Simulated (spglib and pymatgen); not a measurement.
Film: Ho2GaNi2, Immm (No. 71), a = 4.1663 Å, b = 5.2909 Å, c = 8.1075 Å, α = β = γ = 90.00°.

Substrate: AlN, P6₃mc (No. 186), a = b = 3.1286 Å, c = 5.0170 Å, α = β = 90.00°, γ = 120.00°; face (001).

How well do low-index faces of Ho2GaNi2 match AlN (001)? Give a small common cell within about 3 % in length and 1 % in angle.

One answer among several that fit: lattice matching after Zur and McGill, cells up to 250 Å², about 3 % in length and 1 % in angle, strain as put on the film; geometry alone, chemistry at the interface ignored.

```
film face  film meshes  substrate meshes  area (Å²)  side 1 (Å)  side 2 (Å)  angle (°)  strain 1 (%)  strain 2 (%)
---------  -----------  ----------------  ---------  ----------  ----------  ---------  ------------  ------------
(100)                3                16      135.6        5.42       25.03       90.0          +2.4          +2.9
(010)                4                15      127.2       11.28       11.28       87.8          -3.0          -3.0
(001)                3                 8       67.8        5.42       12.51       90.0          +2.4          +0.1
(110)                8                27      228.9        5.42       42.32       86.3          +2.8          +1.9
```

AlN: Coordinates from mp-661 of the Materials Project (computed, not measured).

Coordinates from mp-1207237 of the Materials Project (computed, not measured). By spglib and pymatgen, symprec 0.01 Å.
